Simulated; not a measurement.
# Sc on Ta(100): change of the work function, part 2 of 6

Wanted: Δφ(θ) for Sc/Ta(100), starting from the hollow site.

Plane-wave DFT, PBEsol, built-in PAW.

So far, work function, upper face (eV): step 2 (the clean slab) 3.81.

### Step 3. Adsorbate added, k-mesh 3×3×1, coverage 0.111 ML

System of this step: Sc/Ta(100). The cell holds 46 atoms: 45 Ta and 1 Sc. Its edges and angles: a = 9.930 Å, b = 9.930 Å, c = 27.019 Å, α = 90.0°, β = 90.0°, γ = 90.0°. Vacuum lies along c.

The clean slab as it ended is repeated in the plane and the adsorbate is set on one face; the cell's size fixes the coverage, and the k-mesh shrinks with it to keep the sampling density about even. Adsorbate and upper layers relax, since the dipole depends on the height.

input.yaml reads:

```yaml
crystal:
  lattice:
    - [9.93, 0.0, 0.0]
    - [0.0, 9.93, 0.0]
    - [0.0, 0.0, 27.0194577289]
  atoms:
    - { symbol: Ta, position: [0.0, 0.0, 0.3330932874] }
    - { symbol: Ta, position: [0.1666666667, 0.1666666667, 0.394345442] }
    - { symbol: Ta, position: [0.0, 0.0, 0.4542947669] }
    - { symbol: Ta, position: [0.1666666667, 0.1666666667, 0.5156094148] }
    - { symbol: Ta, position: [0.0, 0.0, 0.5671375173] }
    - { symbol: Ta, position: [0.0, 0.3333333333, 0.3330932874] }
    - { symbol: Ta, position: [0.1666666667, 0.5, 0.394345442] }
    - { symbol: Ta, position: [0.0, 0.3333333333, 0.4542947669] }
    - { symbol: Ta, position: [0.1666666667, 0.5, 0.5156094148] }
    - { symbol: Ta, position: [0.0, 0.3333333333, 0.5671375173] }
    - { symbol: Ta, position: [0.0, 0.6666666667, 0.3330932874] }
    - { symbol: Ta, position: [0.1666666667, 0.8333333333, 0.394345442] }
    - { symbol: Ta, position: [0.0, 0.6666666667, 0.4542947669] }
    - { symbol: Ta, position: [0.1666666667, 0.8333333333, 0.5156094148] }
    - { symbol: Ta, position: [0.0, 0.6666666667, 0.5671375173] }
    - { symbol: Ta, position: [0.3333333333, 0.0, 0.3330932874] }
    - { symbol: Ta, position: [0.5, 0.1666666667, 0.394345442] }
    - { symbol: Ta, position: [0.3333333333, 0.0, 0.4542947669] }
    - { symbol: Ta, position: [0.5, 0.1666666667, 0.5156094148] }
    - { symbol: Ta, position: [0.3333333333, 0.0, 0.5671375173] }
    - { symbol: Ta, position: [0.3333333333, 0.3333333333, 0.3330932874] }
    - { symbol: Ta, position: [0.5, 0.5, 0.394345442] }
    - { symbol: Ta, position: [0.3333333333, 0.3333333333, 0.4542947669] }
    - { symbol: Ta, position: [0.5, 0.5, 0.5156094148] }
    - { symbol: Ta, position: [0.3333333333, 0.3333333333, 0.5671375173] }
    - { symbol: Ta, position: [0.3333333333, 0.6666666667, 0.3330932874] }
    - { symbol: Ta, position: [0.5, 0.8333333333, 0.394345442] }
    - { symbol: Ta, position: [0.3333333333, 0.6666666667, 0.4542947669] }
    - { symbol: Ta, position: [0.5, 0.8333333333, 0.5156094148] }
    - { symbol: Ta, position: [0.3333333333, 0.6666666667, 0.5671375173] }
    - { symbol: Ta, position: [0.6666666667, 0.0, 0.3330932874] }
    - { symbol: Ta, position: [0.8333333333, 0.1666666667, 0.394345442] }
    - { symbol: Ta, position: [0.6666666667, 0.0, 0.4542947669] }
    - { symbol: Ta, position: [0.8333333333, 0.1666666667, 0.5156094148] }
    - { symbol: Ta, position: [0.6666666667, 0.0, 0.5671375173] }
    - { symbol: Ta, position: [0.6666666667, 0.3333333333, 0.3330932874] }
    - { symbol: Ta, position: [0.8333333333, 0.5, 0.394345442] }
    - { symbol: Ta, position: [0.6666666667, 0.3333333333, 0.4542947669] }
    - { symbol: Ta, position: [0.8333333333, 0.5, 0.5156094148] }
    - { symbol: Ta, position: [0.6666666667, 0.3333333333, 0.5671375173] }
    - { symbol: Ta, position: [0.6666666667, 0.6666666667, 0.3330932874] }
    - { symbol: Ta, position: [0.8333333333, 0.8333333333, 0.394345442] }
    - { symbol: Ta, position: [0.6666666667, 0.6666666667, 0.4542947669] }
    - { symbol: Ta, position: [0.8333333333, 0.8333333333, 0.5156094148] }
    - { symbol: Ta, position: [0.6666666667, 0.6666666667, 0.5671375173] }
    - { symbol: Sc, position: [0.1666666667, 0.1666666667, 0.6669067126] }
kpoints:
  mp_grid: { grid: [3, 3, 1] }
hamiltonian:
  xc: pbesol
scf:
  occupations: { method: fermi_dirac, width: 0.1 }
  convergence: { dr2_threshold: 1.0e-08 }
efield:
  axis: 3
  dipole_correction: true
  ramp_position: 0.97
  ramp_width: 0.06
relax:
  f_tol: 0.02
  max_steps: 60
  constraints:
    - { sites: [0, 1, 5, 6, 10, 11, 15, 16, 20, 21, 25, 26, 30, 31, 35, 36, 40, 41] }
output:
  bader: true
  write_potential: true
  write_density: true
  volumetric_format: npy
```

On the command line:

```bash
> dft run input.yaml --threads 4 --pin off --max-ram 12288MiB --backend cpu --events-out ev --progress --plain --runs-dir out
```

Numbers of over 12 decimals in the logs are rounded to 6 here.

What it wrote:

```text
[...]
Crystal: 46 atoms, lattice volume = 2664.251 Å³
Basis set: ecut = 420 eV, 52119 PW (Γ), exchange–correlation on 144×144×384 points (8 copies of the dense FFT grid, shifted against one another)
Bands: 358, of which v1, the nominal top of the filled ones, is band 298 counted from 1 (297 counted from 0)
Symmetry: 8 space group operations
[...]
k-points: 3 of 9
[...]
SCF iter   1: F=—  HF=-443367.811739 eV  |F-HF|=—  |Δ(HF+E_count)|=         —  Δρ=9.40e-3  dr2=3.07e1  ethr=1.77e-3  p=0.334 e·Å  D=2.27e-2 V/Å  ΔV_dip=-0.61 eV  dr2_dipole=1.52e0  V_vac-E_F(+/−)=3.55/4.17 eV  ⟨swp⟩=12.7  Hψ=5726  notcnv=0
[...]
SCF iter  11: F=-443366.750654 eV  HF=-443366.750654 eV  |F-HF|=3.84e-9  |Δ(HF+E_count)|=   3.15e-8  Δρ=3.52e-7  dr2=8.41e-9  ethr=1.68e-12  p=0.469 e·Å  D=3.19e-2 V/Å  ΔV_dip=-0.86 eV  dr2_dipole=6.59e-10  V_vac-E_F(+/−)=3.19/4.05 eV  ⟨swp⟩=9.7  Hψ=7712  notcnv=0
SCF 1 converged in 11 iterations: F = -443366.750654 eV  dr2 = 8.41e-9
[...]
relax step   1: F+E_penalty+E_count = -443366.75065385 eV  Δ(F+E_penalty+E_count) = +0.000e0 eV  max|allowed force component| = 2.248e0 eV/Å  Δτ_max = 0.0000 Å  (11 SCF iters, accepted)
[...]
SCF iter  11: F=-443367.337417 eV  HF=-443367.337417 eV  |F-HF|=5.01e-9  |Δ(HF+E_count)|=   3.14e-8  Δρ=1.59e-7  dr2=1.45e-9  ethr=1.00e-12  p=0.449 e·Å  D=3.05e-2 V/Å  ΔV_dip=-0.82 eV  dr2_dipole=3.26e-13  V_vac-E_F(+/−)=3.22/4.04 eV  ⟨swp⟩=10.3  Hψ=7085  notcnv=0
SCF 2 converged in 11 iterations: F = -443367.337417 eV  dr2 = 1.45e-9
[...]
relax step   2: F+E_penalty+E_count = -443367.33741728 eV  Δ(F+E_penalty+E_count) = -5.868e-1 eV  max|allowed force component| = 2.249e0 eV/Å  Δτ_max = 0.1949 Å  (11 SCF iters, accepted)
[...]
SCF iter  10: F=-443367.807556 eV  HF=-443367.807556 eV  |F-HF|=5.30e-9  |Δ(HF+E_count)|=   3.99e-8  Δρ=3.69e-7  dr2=9.30e-9  ethr=1.00e-12  p=0.421 e·Å  D=2.86e-2 V/Å  ΔV_dip=-0.77 eV  dr2_dipole=8.60e-11  V_vac-E_F(+/−)=3.27/4.04 eV  ⟨swp⟩=8.7  Hψ=7471  notcnv=0
SCF 3 converged in 10 iterations: F = -443367.807556 eV  dr2 = 9.30e-9
[...]
relax step   3: F+E_penalty+E_count = -443367.80755594 eV  Δ(F+E_penalty+E_count) = -4.701e-1 eV  max|allowed force component| = 1.967e0 eV/Å  Δτ_max = 0.1951 Å  (10 SCF iters, accepted)
[...]
relax step   4: F+E_penalty+E_count = -443368.16224734 eV  Δ(F+E_penalty+E_count) = -3.547e-1 eV  max|allowed force component| = 1.410e0 eV/Å  Δτ_max = 0.1967 Å  (10 SCF iters, accepted)
[...]
relax step   5: F+E_penalty+E_count = -443368.38525054 eV  Δ(F+E_penalty+E_count) = -2.230e-1 eV  max|allowed force component| = 8.609e-1 eV/Å  Δτ_max = 0.2000 Å  (10 SCF iters, accepted)
[...]
relax step   6: F+E_penalty+E_count = -443368.48249602 eV  Δ(F+E_penalty+E_count) = -9.725e-2 eV  max|allowed force component| = 2.715e-1 eV/Å  Δτ_max = 0.1613 Å  (9 SCF iters, accepted)
[...]
relax step   7: F+E_penalty+E_count = -443368.49358784 eV  Δ(F+E_penalty+E_count) = -1.109e-2 eV  max|allowed force component| = 7.799e-2 eV/Å  Δτ_max = 0.0882 Å  (9 SCF iters, accepted)
[...]
relax step   8: F+E_penalty+E_count = -443368.49640062 eV  Δ(F+E_penalty+E_count) = -2.813e-3 eV  max|allowed force component| = 3.986e-2 eV/Å  Δτ_max = 0.0142 Å  (9 SCF iters, accepted)
SCF iter   1: F=—  HF=-443368.495783 eV  |F-HF|=—  |Δ(HF+E_count)|=         —  Δρ=3.53e-4  dr2=3.15e-2  ethr=3.07e-5  p=0.301 e·Å  D=2.04e-2 V/Å  ΔV_dip=-0.55 eV  dr2_dipole=3.97e-3  V_vac-E_F(+/−)=3.49/4.04 eV  ⟨swp⟩=2.0  Hψ=1467  notcnv=0
[...]
SCF iter   8: F=-443368.497078 eV  HF=-443368.497078 eV  |F-HF|=9.49e-9  |Δ(HF+E_count)|=   4.15e-8  Δρ=2.06e-7  dr2=2.64e-9  ethr=1.68e-12  p=0.301 e·Å  D=2.04e-2 V/Å  ΔV_dip=-0.55 eV  dr2_dipole=1.23e-11  V_vac-E_F(+/−)=3.49/4.04 eV  ⟨swp⟩=10.7  Hψ=7341  notcnv=0
SCF 9 converged in 8 iterations: F = -443368.497078 eV  dr2 = 2.64e-9
relax step   9: F+E_penalty+E_count = -443368.49707824 eV  Δ(F+E_penalty+E_count) = -6.776e-4 eV  max|allowed force component| = 7.913e-3 eV/Å  Δτ_max = 0.0068 Å  (8 SCF iters, accepted)
NSCF: frozen V_eff on 3 k-points
[...]
SCF converged after 8 iterations
Free energy (F): -443368.497078 eV
[...]
Internal energy: -443366.947869 eV  (E = F + TS)
E sigma→0 (E₀):  -443367.722474 eV
Entropy (-TS):   -1.549209 eV (-33.678 meV/atom)
Fermi energy:    3.332115 eV
Dipole field:    D = 0.020445 V/Å  (p = 0.301027 e·Å, saw-weighted, corrected)
Work function:   Φ+ = 3.4912 eV   Φ− = 4.0437 eV
[...]
--- Forces (eV/Å), atoms counted from 1 ---
  atom   1  Ta    -0.02947124    -0.02947124     1.76226167
  atom   2  Ta    -0.00000000     0.00000000    -1.48662765
  atom   3  Ta     0.00145391     0.00145391    -0.00213772
  atom   4  Ta     0.00000000     0.00000000     0.00791305
  atom   5  Ta     0.00039217     0.00039217    -0.00541762
  atom   6  Ta    -0.02947124     0.02947124     1.76226167
  atom   7  Ta    -0.00000000    -0.01441448    -1.81346375
  atom   8  Ta     0.00145391    -0.00145391    -0.00213772
  atom   9  Ta     0.00000000    -0.00294091     0.00436119
  atom  10  Ta     0.00039217    -0.00039217    -0.00541762
  atom  11  Ta    -0.01028302     0.00000000     1.75899422
  atom  12  Ta    -0.00000000     0.01441448    -1.81346375
  atom  13  Ta    -0.00068829     0.00000000     0.00136023
  atom  14  Ta     0.00000000     0.00294091     0.00436119
  atom  15  Ta     0.00466946     0.00000000    -0.00033867
  atom  16  Ta     0.02947124    -0.02947124     1.76226167
  atom  17  Ta    -0.01441448     0.00000000    -1.81346375
  atom  18  Ta    -0.00145391     0.00145391    -0.00213772
  atom  19  Ta    -0.00294091     0.00000000     0.00436119
  atom  20  Ta    -0.00039217     0.00039217    -0.00541762
  atom  21  Ta     0.02947124     0.02947124     1.76226167
  atom  22  Ta    -0.00243516    -0.00243516    -1.78470699
  atom  23  Ta    -0.00145391    -0.00145391    -0.00213772
  atom  24  Ta    -0.00142991    -0.00142991    -0.00017249
  atom  25  Ta    -0.00039217    -0.00039217    -0.00541762
  atom  26  Ta     0.01028302     0.00000000     1.75899422
  atom  27  Ta    -0.00243516     0.00243516    -1.78470699
  atom  28  Ta     0.00068829     0.00000000     0.00136023
  atom  29  Ta    -0.00142991     0.00142991    -0.00017249
  atom  30  Ta    -0.00466946     0.00000000    -0.00033867
  atom  31  Ta     0.00000000    -0.01028302     1.75899422
  atom  32  Ta     0.01441448     0.00000000    -1.81346375
  atom  33  Ta     0.00000000    -0.00068829     0.00136023
  atom  34  Ta     0.00294091     0.00000000     0.00436119
  atom  35  Ta    -0.00000000     0.00466946    -0.00033867
  atom  36  Ta     0.00000000     0.01028302     1.75899422
  atom  37  Ta     0.00243516    -0.00243516    -1.78470699
  atom  38  Ta     0.00000000     0.00068829     0.00136023
  atom  39  Ta     0.00142991    -0.00142991    -0.00017249
  atom  40  Ta     0.00000000    -0.00466946    -0.00033867
  atom  41  Ta     0.00000000     0.00000000     1.79116538
  atom  42  Ta     0.00243516     0.00243516    -1.78470699
  atom  43  Ta     0.00000000     0.00000000     0.00279408
  atom  44  Ta     0.00142991     0.00142991    -0.00017249
  atom  45  Ta    -0.00000000     0.00000000    -0.00030493
  atom  46  Sc     0.00000000     0.00000000     0.00206387
  max |Σ_I F_I| component: 3.59e-5 eV/Å
--- Band table (eV) ---
  k-point 0: bands = [... 294 lower, 3.2796, 3.2967, 3.2967, 3.3278, 3.3443, 3.3675, 3.3675, 3.3988, ... 56 higher]
  k-point 1: bands = [... 294 lower, 3.0921, 3.0936, 3.1847, 3.2051, 3.3871, 3.3972, 3.4372, 3.4500, ... 56 higher]
  k-point 2: bands = [... 294 lower, 3.2548, 3.2799, 3.3061, 3.3466, 3.3606, 3.4266, 3.4629, 3.5261, ... 56 higher]
--- Relaxed structure (9 steps of the walk, 9 accepted, 0 SCFs on fresh bases) ---
  F+E_penalty+E_count = -443368.49707824 eV   max|allowed force component| = 7.913e-3 eV/Å
  atoms:
    - { symbol: Ta, position: [1.666665959832375e-11, 1.666665959832375e-11, 0.333093] }
    - { symbol: Ta, position: [0.166667, 0.166667, 0.394345] }
    - { symbol: Ta, position: [5.517789001459225e-5, 5.5177890014592506e-5, 0.453939] }
    - { symbol: Ta, position: [0.166667, 0.166667, 0.517679] }
    - { symbol: Ta, position: [-0.00382341, -0.00382341, 0.568244] }
    - { symbol: Ta, position: [1.666665959832375e-11, 0.333333, 0.333093] }
    - { symbol: Ta, position: [0.166667, 0.500000, 0.394345] }
    - { symbol: Ta, position: [5.517789001459225e-5, 0.333278, 0.453939] }
    - { symbol: Ta, position: [0.166667, 0.500598, 0.515134] }
    - { symbol: Ta, position: [-0.00382341, 0.337157, 0.568244] }
    - { symbol: Ta, position: [1.666665959832375e-11, 0.666667, 0.333093] }
    - { symbol: Ta, position: [0.166667, 0.833333, 0.394345] }
    - { symbol: Ta, position: [0.000453217, 0.666667, 0.454179] }
    - { symbol: Ta, position: [0.166667, 0.832736, 0.515134] }
    - { symbol: Ta, position: [0.00138096, 0.666667, 0.567241] }
    - { symbol: Ta, position: [0.333333, 1.666665959832375e-11, 0.333093] }
    - { symbol: Ta, position: [0.500000, 0.166667, 0.394345] }
    - { symbol: Ta, position: [0.333278, 5.5177890014592506e-5, 0.453939] }
    - { symbol: Ta, position: [0.500598, 0.166667, 0.515134] }
    - { symbol: Ta, position: [0.337157, -0.00382341, 0.568244] }
    - { symbol: Ta, position: [0.333333, 0.333333, 0.333093] }
    - { symbol: Ta, position: [0.500000, 0.500000, 0.394345] }
    - { symbol: Ta, position: [0.333278, 0.333278, 0.453939] }
    - { symbol: Ta, position: [0.500171, 0.500171, 0.515428] }
    - { symbol: Ta, position: [0.337157, 0.337157, 0.568244] }
    - { symbol: Ta, position: [0.333333, 0.666667, 0.333093] }
    - { symbol: Ta, position: [0.500000, 0.833333, 0.394345] }
    - { symbol: Ta, position: [0.332880, 0.666667, 0.454179] }
    - { symbol: Ta, position: [0.500171, 0.833163, 0.515428] }
    - { symbol: Ta, position: [0.331952, 0.666667, 0.567241] }
    - { symbol: Ta, position: [0.666667, 1.666665959832375e-11, 0.333093] }
    - { symbol: Ta, position: [0.833333, 0.166667, 0.394345] }
    - { symbol: Ta, position: [0.666667, 0.000453217, 0.454179] }
    - { symbol: Ta, position: [0.832736, 0.166667, 0.515134] }
    - { symbol: Ta, position: [0.666667, 0.00138096, 0.567241] }
    - { symbol: Ta, position: [0.666667, 0.333333, 0.333093] }
    - { symbol: Ta, position: [0.833333, 0.500000, 0.394345] }
    - { symbol: Ta, position: [0.666667, 0.332880, 0.454179] }
    - { symbol: Ta, position: [0.833163, 0.500171, 0.515428] }
    - { symbol: Ta, position: [0.666667, 0.331952, 0.567241] }
    - { symbol: Ta, position: [0.666667, 0.666667, 0.333093] }
    - { symbol: Ta, position: [0.833333, 0.833333, 0.394345] }
    - { symbol: Ta, position: [0.666667, 0.666667, 0.454140] }
    - { symbol: Ta, position: [0.833163, 0.833163, 0.515428] }
    - { symbol: Ta, position: [0.666667, 0.666667, 0.566605] }
    - { symbol: Sc, position: [0.166667, 0.166667, 0.629182] }
--- Bader charges: 46 sites ---
  site symbol  charge [e]  shift [e]
     0     Ta     -0.1157     0.0000
     1     Ta      0.0284     0.0000
     2     Ta      0.1450     0.0000
     3     Ta      0.0180     0.0000
     4     Ta     -0.2593     0.0000
     5     Ta     -0.1157     0.0000
     6     Ta      0.0526     0.0000
     7     Ta      0.1450     0.0000
     8     Ta      0.0052     0.0001
     9     Ta     -0.2592     0.0000
    10     Ta     -0.1200     0.0000
    11     Ta      0.0527     0.0000
    12     Ta      0.1658     0.0000
    13     Ta      0.0052     0.0001
    14     Ta     -0.1165     0.0001
    15     Ta     -0.1157     0.0000
    16     Ta      0.0526     0.0000
    17     Ta      0.1450     0.0000
    18     Ta      0.0052     0.0001
    19     Ta     -0.2592     0.0000
    20     Ta     -0.1157     0.0000
    21     Ta      0.0471     0.0000
    22     Ta      0.1450     0.0000
    23     Ta      0.0082     0.0000
    24     Ta     -0.2592     0.0000
    25     Ta     -0.1200     0.0000
    26     Ta      0.0471     0.0000
    27     Ta      0.1658     0.0000
    28     Ta      0.0082     0.0000
    29     Ta     -0.1165     0.0001
    30     Ta     -0.1199     0.0000
    31     Ta      0.0526     0.0000
    32     Ta      0.1658     0.0000
    33     Ta      0.0052     0.0001
    34     Ta     -0.1165     0.0001
    35     Ta     -0.1200     0.0000
    36     Ta      0.0471     0.0000
    37     Ta      0.1658     0.0000
    38     Ta      0.0082     0.0000
    39     Ta     -0.1165     0.0001
    40     Ta     -0.1163     0.0000
    41     Ta      0.0471     0.0000
    42     Ta      0.1628     0.0000
    43     Ta      0.0082     0.0000
    44     Ta     -0.0997     0.0001
    45     Sc      0.7563     0.0003
  estimated error of the sums over rays = 1.0e-3 e
```

The job ended after 21 min (4 threads of Arm Neoverse V2, shared host; peak memory 9 GiB; 85 min of CPU time).

Relaxation path:

| step | energy less that of the first step (eV) | largest force component (eV/Å) |
| --- | --- | --- |
| 1 | 0.0000 | 2.2483 |
| 2 | -0.5868 | 2.2491 |
| 3 | -1.0569 | 1.9672 |
| 4 | -1.4116 | 1.4102 |
| 5 | -1.6346 | 0.8609 |
| 6 | -1.7318 | 0.2715 |
| 7 | -1.7429 | 0.0780 |
| 8 | -1.7457 | 0.0399 |
| 9 | -1.7464 | 0.0079 |

Forces are held to the 8 operations that the run works with; a distortion that breaks them can't arise in this run.

The atoms that moved most (Å):

| atom | dx | dy | dz | length |
| --- | --- | --- | --- | --- |
| Sc46 | 0.000 | 0.000 | -1.019 | 1.019 |
| Ta5 | -0.038 | -0.038 | 0.030 | 0.061 |
| Ta20 | 0.038 | -0.038 | 0.030 | 0.061 |
| Ta10 | -0.038 | 0.038 | 0.030 | 0.061 |
| Ta25 | 0.038 | 0.038 | 0.030 | 0.061 |
| Ta4 | 0.000 | 0.000 | 0.056 | 0.056 |
| Ta45 | 0.000 | 0.000 | -0.014 | 0.014 |
| Ta14 | 0.000 | -0.006 | -0.013 | 0.014 |

Numbers from this step:

| Quantity | Value |
| --- | --- |
| energy at zero smearing | -443367.7225 eV |
| work function, upper face | 3.491 eV |
| work function, lower face | 4.044 eV |
| dipole along the normal | 0.3010 e·Å |
| step between the vacuum levels | -0.5524 eV |

Running mean over 1.655 Å of the planar mean; the ramp of the sawtooth is left out. The electron's electrostatic potential energy less the Fermi level by z:

z (Å), electron's electrostatic potential energy less the Fermi level (eV) and a bar from the least value:
```
      3.5        4.0 ##############################
      4.0        4.0 ##############################
      4.5        4.0 ##############################
      5.0        4.0 ##############################
      5.5        4.0 ##############################
      6.0        3.9 ##############################
      6.5        3.7 #############################
      7.0        3.1 ############################
      7.5        1.3 #########################
      8.0       -2.5 ##################
      8.5       -7.1 #########
      9.0       -9.7 #####
      9.5      -10.2 ####
     10.0      -10.1 ####
     10.5      -10.0 ####
     11.0      -10.3 ####
     11.5      -10.4 ###
     12.0      -10.3 ####
     12.5      -10.1 ####
     13.0      -10.0 ####
     13.5      -10.2 ####
     14.0      -11.1 ##
     14.5      -12.2 
     15.0      -11.8 #
     15.5       -9.7 #####
     16.0       -6.1 ###########
     16.5       -1.7 ###################
     17.0        1.0 ########################
     17.5        2.2 ###########################
     18.0        2.9 ############################
     18.5        3.3 #############################
     19.0        3.4 #############################
     19.5        3.5 #############################
     20.0        3.5 #############################
     20.5        3.5 #############################
     21.0        3.5 #############################
     21.5        3.5 #############################
     22.0        3.5 #############################
     22.5        3.5 #############################
     23.0        3.5 #############################
     23.5        3.5 #############################
```

The relaxation took 9 steps and lowered the energy by 1.7 eV; the largest force on the free atoms ends at 0.0079 eV/Å.

The covered face has 3.49 eV, -0.32 eV against the clean one; the bare back face has moved by +0.00 eV, a measure of how thin the slab is.

(Part 2 of 6 ends here.)

[Logs are printed without paths, hosts, clocks, repeated set-up lines and the standing remarks that a program may print on its own settings, such as how far it seeks lower states.]

[Hosts, paths, dates, database ids (printed as entryN), source tags and the programs' standing remarks are cut or masked in the printed files.]

[Maps of the electrostatic potential energy from the program leave out the sawtooth potential of an applied field or a dipole correction, so their vacuum need not be flat; planar profiles and work functions include it.]
